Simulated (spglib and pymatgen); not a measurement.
Space group Cmcm (No. 63); a = 4.1591 Å, b = 10.5624 Å, c = 14.0325 Å, α = 90.00°, β = 90.00°, γ = 90.00°

| atom | site | symmetry | x | y | z |
|---|---|---|---|---|---|
| Tb | 8f | m.. | 0.0000 | 0.5818 | 0.1095 |
| Tb | 4c | m2m | 0.0000 | 0.1406 | 0.7500 |
| Co | 8f | m.. | 0.0000 | 0.2884 | 0.0937 |
| Ge | 4c | m2m | 0.0000 | 0.1630 | 0.2500 |
| Ge | 8f | m.. | 0.0000 | 0.1275 | 0.5401 |

The cell is strained by +2 % along [100]; perpendicular directions and fractional coordinates are kept.

**Question.** Which space group has the crystal after this change?

**Answer.** Orthorhombic, point group mmm (order 8, from 8), Pearson symbol oS32. (No energy is implied.) Sites in one of the equivalent settings:

Space group Cmcm (No. 63); a = 4.242 Å, b = 10.562 Å, c = 14.032 Å, α = 90.00°, β = 90.00°, γ = 90.00°

```json
[
 {"atom": "Tb", "site": "8f", "symmetry": "m..", "x": "0.0000", "y": "0.5818", "z": "0.1095"},
 {"atom": "Tb", "site": "4c", "symmetry": "m2m", "x": "0.0000", "y": "0.1406", "z": "0.7500"},
 {"atom": "Co", "site": "8f", "symmetry": "m..", "x": "0.0000", "y": "0.2884", "z": "0.0937"},
 {"atom": "Ge", "site": "4c", "symmetry": "m2m", "x": "0.0000", "y": "0.1629", "z": "0.2500"},
 {"atom": "Ge", "site": "8f", "symmetry": "m..", "x": "0.0000", "y": "0.1275", "z": "0.5401"}
]
```

Structure: Materials Project mp-1188989, relaxed with DFT. (spglib and pymatgen; tolerance 0.01 Å.)
